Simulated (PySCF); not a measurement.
Gas-phase reaction: 2 SiH4 + 5 C4H8 (isobutene) ⇌ 2 H3SiCCH + 4 C4H10 (isobutane)

Method: PySCF energies plus ideal-gas RRHO corrections (1 bar). † marks an energy on the PBE0/def2-TZVP geometry and frequencies; other levels use their own. MP2 and CCSD(T) freeze the core. All species are closed-shell singlets. MP2 isn't extrapolated to the basis-set limit; its ΔH°(298 K) is -75.0 kJ in def2-SVP and -81.3 kJ in def2-TZVPP. CCSD(T) isn't extrapolated to the basis-set limit. The harmonic model lacks anharmonicity and excited electronic states, which grow with temperature; levels with a mode under 35 cm⁻¹ are left out. Internal rotation in C4H8 (isobutene), C4H10 (isobutane) is treated as a harmonic vibration of one conformer, which makes the entropy rough.

```json
[
 {"level": "CCSD(T)/def2-SVP†", "ΔE electronic, kJ": "-60", "ΔH°(298 K), kJ": "-34", "ΔS°(298 K), J/K": "-150", "ΔG°(2000 K), kJ": "254"},
 {"level": "HF/def2-TZVP†", "ΔE electronic, kJ": "-33", "ΔH°(298 K), kJ": "-7", "ΔS°(298 K), J/K": "-150", "ΔG°(2000 K), kJ": "281"},
 {"level": "M06-2X/def2-TZVP†", "ΔE electronic, kJ": "-72", "ΔH°(298 K), kJ": "-46", "ΔS°(298 K), J/K": "-150", "ΔG°(2000 K), kJ": "243"},
 {"level": "MP2/def2-SVP†", "ΔE electronic, kJ": "-101", "ΔH°(298 K), kJ": "-75", "ΔS°(298 K), J/K": "-150", "ΔG°(2000 K), kJ": "213"},
 {"level": "PBE/def2-SVP", "ΔE electronic, kJ": "-15", "ΔH°(298 K), kJ": "13", "ΔS°(298 K), J/K": "-154", "ΔG°(2000 K), kJ": "312"},
 {"level": "PBE0/def2-TZVP", "ΔE electronic, kJ": "-41", "ΔH°(298 K), kJ": "-15", "ΔS°(298 K), J/K": "-150", "ΔG°(2000 K), kJ": "274"},
 {"level": "LDA/def2-TZVP†", "ΔE electronic, kJ": "-43", "ΔH°(298 K), kJ": "-17", "ΔS°(298 K), J/K": "-150", "ΔG°(2000 K), kJ": "271"},
 {"level": "ωB97M-V/def2-TZVP†", "ΔE electronic, kJ": "-63", "ΔH°(298 K), kJ": "-37", "ΔS°(298 K), J/K": "-150", "ΔG°(2000 K), kJ": "251"}
]
```
ΔH° is lowest at MP2/def2-SVP† and highest at PBE/def2-SVP. No reference value is set beside these.
